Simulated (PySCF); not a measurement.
HCl$_{5}$Si$_{2}$, triplet, at the geometry of the source list (a higher spin typed on purpose: for a closed-shell molecule this is an excited state); MP2/6-31G in PySCF.

Input for PySCF:
```python
from pyscf import gto, scf, mp

mol = gto.M(
    atom='''
Cl    1.659000   -1.918400    0.814200
Si    1.177900   -0.199100   -0.106600
Cl    2.197900    1.301600    0.755400
Si   -1.123900    0.188200    0.005400
Cl   -1.837000    0.341900    1.891300
Cl   -1.586300    1.904500   -0.964400
Cl   -2.125500   -1.317300   -0.905700
H     1.637900   -0.301300   -1.489500
''',
    basis='6-31g',
    charge=0,
    spin=2,
    verbose=4,
)

mf = scf.UHF(mol)
mf.kernel()

pt = mp.MP2(mf)
pt.kernel()
print('E(MP2) = %.10f' % pt.e_tot)
mf.analyze()
```

### Question
What does PySCF print? Leave out banner, timings and long lists.

### Answer

```
PySCF version 2.14.0

[INPUT] verbose = 4
[INPUT] num. atoms = 8
[INPUT] num. electrons = 114
[INPUT] charge = 0
[INPUT] spin (= nelec alpha-beta = 2S) = 2
[INPUT] symmetry False subgroup None
[INPUT] Mole.unit = angstrom
[INPUT] Symbol           X                Y                Z      unit          X                Y                Z       unit  Magmom
[...]
nuclear repulsion = 940.564903250429
number of shells = 51
number of NR pGTOs = 326
number of NR cGTOs = 93
basis = 6-31g
ecp = {}

******** <class 'pyscf.scf.uhf.UHF'> ********
method = UHF
initial guess = minao
damping factor = 0
level_shift factor = 0
DIIS = <class 'pyscf.scf.diis.CDIIS'>
diis_start_cycle = 1
diis_space = 8
diis_damp = 0
SCF conv_tol = 1e-09
SCF conv_tol_grad = None
SCF max_cycles = 50
direct_scf = True
direct_scf_tol = 1e-13
number electrons alpha = 58  beta = 56
Set gradient conv threshold to 3.16228e-05
init E= -2877.14059614242

cycle= 1 E= -2875.36733794869  delta_E= 1.77  |g|= 0.417  |ddm|= 6.71

cycle= 2 E= -2875.50300402026  delta_E= -0.136  |g|= 0.213  |ddm|= 3.04

cycle= 3 E= -2875.54018070807  delta_E= -0.0372  |g|= 0.0348  |ddm|= 0.874

cycle= 4 E= -2875.54398030688  delta_E= -0.0038  |g|= 0.0173  |ddm|= 0.488

cycle= 5 E= -2875.54543596151  delta_E= -0.00146  |g|= 0.00896  |ddm|= 0.366

cycle= 6 E= -2875.54593634397  delta_E= -0.0005  |g|= 0.00502  |ddm|= 0.256
cycle= 7 E= -2875.54610351998  delta_E= -0.000167  |g|= 0.00348  |ddm|= 0.142
cycle= 8 E= -2875.54622940956  delta_E= -0.000126  |g|= 0.00249  |ddm|= 0.15
cycle= 9 E= -2875.54632551829  delta_E= -9.61e-05  |g|= 0.00201  |ddm|= 0.153
cycle= 10 E= -2875.54641092675  delta_E= -8.54e-05  |g|= 0.00168  |ddm|= 0.173
cycle= 11 E= -2875.54649493405  delta_E= -8.4e-05  |g|= 0.00135  |ddm|= 0.219
cycle= 12 E= -2875.54655820129  delta_E= -6.33e-05  |g|= 0.001  |ddm|= 0.229
cycle= 13 E= -2875.54659768505  delta_E= -3.95e-05  |g|= 0.000636  |ddm|= 0.227
cycle= 14 E= -2875.54661071724  delta_E= -1.3e-05  |g|= 0.000361  |ddm|= 0.141
cycle= 15 E= -2875.54661432877  delta_E= -3.61e-06  |g|= 0.000173  |ddm|= 0.0924
cycle= 16 E= -2875.54661466291  delta_E= -3.34e-07  |g|= 0.000105  |ddm|= 0.0203
cycle= 17 E= -2875.54661473091  delta_E= -6.8e-08  |g|= 5.74e-05  |ddm|= 0.00725
cycle= 18 E= -2875.54661475575  delta_E= -2.48e-08  |g|= 3e-05  |ddm|= 0.00283
cycle= 19 E= -2875.54661476139  delta_E= -5.64e-09  |g|= 1.69e-05  |ddm|= 0.000909
cycle= 20 E= -2875.54661476412  delta_E= -2.73e-09  |g|= 1.23e-05  |ddm|= 0.000739
cycle= 21 E= -2875.54661476617  delta_E= -2.05e-09  |g|= 1.07e-05  |ddm|= 0.000818
cycle= 22 E= -2875.54661476776  delta_E= -1.59e-09  |g|= 1.04e-05  |ddm|= 0.000601
cycle= 23 E= -2875.54661476853  delta_E= -7.71e-10  |g|= 1.05e-05  |ddm|= 0.00025
Extra cycle  E= -2875.54661476926  delta_E= -7.3e-10  |g|= 1.06e-05  |ddm|= 0.000228
converged SCF energy = -2875.54661476926  <S^2> = 2.0146808  2S+1 = 3.0097713

******** <class 'pyscf.mp.ump2.UMP2'> ********
nocc = (np.int64(58), np.int64(56)), nmo = (93, 93)
E(UMP2) = -2875.8772757693  E_corr = -0.330661000039761
E(SCS-UMP2) = -2875.86783512017  E_corr = -0.321220350906142
E_corr(same-spin) = -0.0871994413171975
E_corr(oppo-spin) = -0.243461558722564
E(MP2) = -2875.8772757693
**** SCF Summaries ****
Total Energy =                       -2875.546614769261396
Nuclear Repulsion Energy =             940.564903250429438
One-electron Energy =                -5851.357933939816576
Two-electron Energy =                 2035.246415920125855
Two-electron Coulomb Energy =         2214.397033016929072
DFT Exchange-Correlation Energy =     -179.150617096803217
**** MO energy ****
                             alpha | beta                alpha | beta
[...]
To work with the spin densities directly, `use mulliken_meta_spin()` only printing them here.

 ** Mulliken spin pop alpha/beta on meta-lowdin orthogonal AOs **
 ** Mulliken Spin Density (per AO)  **
spin_pop of  0 Cl 1s       -0.00000
spin_pop of  0 Cl 2s       -0.00000
spin_pop of  0 Cl 3s        0.01001
spin_pop of  0 Cl 4s        0.00102
spin_pop of  0 Cl 2px       0.00000
spin_pop of  0 Cl 2py       0.00000
spin_pop of  0 Cl 2pz      -0.00000
spin_pop of  0 Cl 3px       0.11677
spin_pop of  0 Cl 3py       0.06186
spin_pop of  0 Cl 3pz      -0.00248
spin_pop of  0 Cl 4px       0.00134
spin_pop of  0 Cl 4py       0.00180
spin_pop of  0 Cl 4pz      -0.00011
spin_pop of  1 Si 1s        0.00000
spin_pop of  1 Si 2s        0.00001
spin_pop of  1 Si 3s        0.22672
spin_pop of  1 Si 4s        0.00470
spin_pop of  1 Si 2px       0.00000
spin_pop of  1 Si 2py      -0.00001
spin_pop of  1 Si 2pz      -0.00000
spin_pop of  1 Si 3px       0.21446
spin_pop of  1 Si 3py      -0.01584
spin_pop of  1 Si 3pz       0.11673
spin_pop of  1 Si 4px       0.00677
spin_pop of  1 Si 4py      -0.00030
spin_pop of  1 Si 4pz       0.00553
spin_pop of  2 Cl 1s       -0.00000
spin_pop of  2 Cl 2s       -0.00000
spin_pop of  2 Cl 3s        0.00995
spin_pop of  2 Cl 4s        0.00101
spin_pop of  2 Cl 2px       0.00000
spin_pop of  2 Cl 2py       0.00000
spin_pop of  2 Cl 2pz      -0.00000
spin_pop of  2 Cl 3px       0.15173
spin_pop of  2 Cl 3py       0.02665
spin_pop of  2 Cl 3pz      -0.00275
spin_pop of  2 Cl 4px       0.00196
spin_pop of  2 Cl 4py       0.00117
spin_pop of  2 Cl 4pz      -0.00010
spin_pop of  3 Si 1s        0.00000
spin_pop of  3 Si 2s        0.00002
spin_pop of  3 Si 3s        0.27824
spin_pop of  3 Si 4s        0.00392
spin_pop of  3 Si 2px       0.00000
spin_pop of  3 Si 2py      -0.00001
spin_pop of  3 Si 2pz      -0.00000
spin_pop of  3 Si 3px       0.18793
spin_pop of  3 Si 3py      -0.02793
spin_pop of  3 Si 3pz       0.08173
spin_pop of  3 Si 4px       0.00691
spin_pop of  3 Si 4py      -0.00046
spin_pop of  3 Si 4pz       0.00392
spin_pop of  4 Cl 1s       -0.00000
spin_pop of  4 Cl 2s       -0.00000
spin_pop of  4 Cl 3s        0.00004
spin_pop of  4 Cl 4s        0.00188
spin_pop of  4 Cl 2px       0.00000
spin_pop of  4 Cl 2py      -0.00000
spin_pop of  4 Cl 2pz       0.00000
spin_pop of  4 Cl 3px       0.06731
spin_pop of  4 Cl 3py      -0.00162
spin_pop of  4 Cl 3pz       0.00284
spin_pop of  4 Cl 4px       0.00138
spin_pop of  4 Cl 4py      -0.00024
spin_pop of  4 Cl 4pz       0.00038
spin_pop of  5 Cl 1s       -0.00000
spin_pop of  5 Cl 2s       -0.00000
spin_pop of  5 Cl 3s        0.00924
spin_pop of  5 Cl 4s        0.00080
spin_pop of  5 Cl 2px       0.00000
spin_pop of  5 Cl 2py       0.00000
spin_pop of  5 Cl 2pz       0.00000
spin_pop of  5 Cl 3px       0.10344
spin_pop of  5 Cl 3py       0.07717
spin_pop of  5 Cl 3pz       0.00494
spin_pop of  5 Cl 4px       0.00135
spin_pop of  5 Cl 4py       0.00175
spin_pop of  5 Cl 4pz      -0.00010
spin_pop of  6 Cl 1s       -0.00000
spin_pop of  6 Cl 2s       -0.00000
spin_pop of  6 Cl 3s        0.00917
spin_pop of  6 Cl 4s        0.00080
spin_pop of  6 Cl 2px       0.00000
spin_pop of  6 Cl 2py       0.00000
spin_pop of  6 Cl 2pz       0.00000
spin_pop of  6 Cl 3px       0.14721
spin_pop of  6 Cl 3py       0.03433
spin_pop of  6 Cl 3pz       0.00351
spin_pop of  6 Cl 4px       0.00188
spin_pop of  6 Cl 4py       0.00123
spin_pop of  6 Cl 4pz      -0.00011
spin_pop of  7 H 1s        0.05753
spin_pop of  7 H 2s        0.00103
 ** Mulliken Spin Density (per atom)  **
spin density of  0 Cl =      0.19021
spin density of  1 Si =      0.55878
spin density of  2 Cl =      0.18962
spin density of  3 Si =      0.53426
spin density of  4 Cl =      0.07196
spin density of  5 Cl =      0.19859
spin density of  6 Cl =      0.19802
spin density of  7 H =      0.05856
 ** Mulliken pop alpha/beta on meta-lowdin orthogonal AOs **
 ** Mulliken pop       alpha | beta **
In total            58.00000 | 56.00000
 ** Mulliken atomic charges   ( Nelec_alpha | Nelec_beta ) **
charge of  0Cl =     -0.23781  (     8.71401      8.52380 )
charge of  1Si =      0.51519  (     7.02179      6.46301 )
charge of  2Cl =     -0.23771  (     8.71366      8.52405 )
charge of  3Si =      0.64124  (     6.94651      6.41225 )
charge of  4Cl =     -0.19124  (     8.63160      8.55964 )
charge of  5Cl =     -0.23617  (     8.71738      8.51879 )
charge of  6Cl =     -0.23601  (     8.71701      8.51899 )
charge of  7H =     -0.01751  (     0.53803      0.47947 )
Dipole moment(X, Y, Z, Debye):  0.75602, -0.15542, -1.52958
```
